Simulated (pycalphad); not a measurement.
Effect of Cu content in Al-Zn-Mg-Cu

Computed with pycalphad from the COST 507 light-alloy database (1999), at 1 atm. These are 1990s assessments: newer ones move some temperatures and phases. The system is extrapolated from its subsystems; higher-order compounds may be missing. Amounts are mole fractions of atoms.

Question: One of these alloys has its liquidus at 645 °C, its solidus at 550 °C, and holds fcc 0.95, ALCU_THETA 0.05 at 347 °C. Which?
(A) Al-0.36Zn-0.37Mg-8.34Cu (at.%)
(B) Al-0.36Zn-0.37Mg-6.25Cu (at.%)
(C) Al-0.36Zn-0.37Mg-2.09Cu (at.%)

Answer: C, Al-0.36Zn-0.37Mg-2.09Cu (at.%). The others: Al-0.36Zn-0.37Mg-6.25Cu (at.%), liquidus 620, solidus 537; Al-0.36Zn-0.37Mg-8.34Cu (at.%), liquidus 608, solidus 536

Database names, with the compositions (at.%) that they take in these runs: ALCU_THETA: Al 67 Cu 32.
